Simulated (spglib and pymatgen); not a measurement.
## Hf5Sc structure problem

A powder of Hf5Sc is hexagonal.

Simulated powder pattern, Cu Kα1, λ = 1.54056 Å (kinematic, ideal powder, no thermal factors, no anomalous dispersion; the 18 strongest lines at most, above 1 %, up to 2θ = 90°):

| 2θ (°) | I/Imax (%) |
|---|---|
| 17.64 | 2.6 |
| 18.41 | 8.3 |
| 25.60 | 5.5 |
| 32.16 | 25 |
| 35.71 | 24 |
| 36.91 | 100 |
| 40.46 | 2.5 |
| 41.55 | 2.8 |
| 48.81 | 16 |
| 53.49 | 2.3 |
| 57.34 | 19 |
| 64.94 | 20 |
| 67.29 | 3.1 |
| 69.42 | 21 |
| 70.18 | 16 |
| 75.65 | 2.8 |
| 78.57 | 4.1 |
| 84.58 | 3.5 |

Question: Index the lines and give the lattice centring and cell parameters.

Answer: Centring P, a = b = 5.561 Å, c = 5.024 Å, α = β = 90.00°, γ = 120.00°. Lines: 17.64° (0001), 18.41° (1 0 -1 0), 25.60° (1 0 -1 1), 32.16° (1 1 -2 0), 35.71° (0002), 36.91° (1 1 -2 1), 40.46° (1 0 -1 2), 41.55° (2 0 -2 1), 48.81° (1 1 -2 2), 53.49° (2 1 -3 1), 57.34° (3 0 -3 0), 64.94° (1 1 -2 3), 67.29° (2 2 -4 0), 69.42° (3 0 -3 2), 70.18° (2 2 -4 1), 75.65° (0004), 78.57° (2 2 -4 2), 84.58° (1 1 -2 4). The structure behind the pattern has space group P-62m (No. 189); the lines alone need not fix it.

Coordinates from mp-976128 of the Materials Project (computed, not measured). By spglib and pymatgen, symprec 0.01 Å.
